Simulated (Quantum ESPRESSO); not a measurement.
Field gradients of KRb2ScCl6 from a PBE PAW density (pw.x of a modified build of Quantum ESPRESSO, JTH datasets) with the all-electron reconstruction of Petrilli and co-workers, 25 Ha, k-mesh 4×4×4 through Γ:

```
CELL_PARAMETERS angstrom
      0.00000     5.48942     5.48942
      5.48942     0.00000     5.48942
      5.48942     5.48942     0.00000
ATOMIC_POSITIONS crystal
  K  0.50000 0.50000 0.50000
  Rb 0.75000 0.75000 0.75000
  Rb 0.25000 0.25000 0.25000
  Sc 0.00000 0.00000 0.00000
  Cl 0.77247 0.22753 0.22753
  Cl 0.22753 0.77247 0.77247
  Cl 0.22753 0.77247 0.22753
  Cl 0.77247 0.22753 0.77247
  Cl 0.22753 0.22753 0.77247
  Cl 0.77247 0.77247 0.22753
```
The cell comes from the Materials Project (a computed structure). It is KRb2ScCl6 in Fm-3m; whether this form has been observed was not checked. Stability against distortions was not tested. The run has no spin polarisation.

Vzz is the sum of three terms, each taken along its main axis: the smooth valence density, the ions (nucleus and frozen core) with the augmentation charges of all other spheres, and the all-electron minus smooth density in the atom's own sphere. The split hangs on the datasets.  Cores are frozen. Against all-electron runs on small test molecules, this scheme's |Vzz| missed by −3 to −9 % on Cl.

| site | smooth valence density | ions and other spheres | own sphere | Vzz (a.u.) |
|---|---|---|---|---|
| Cl (atoms 5, 6, 7, 8, 9, 10) | -0.181 | 0.209 | … | … |

Question: What belongs in the gaps?

Answer: 
- Cl (atoms 5, 6, 7, 8, 9, 10), own sphere: 0.463
- Cl (atoms 5, 6, 7, 8, 9, 10), Vzz (a.u.): 0.491
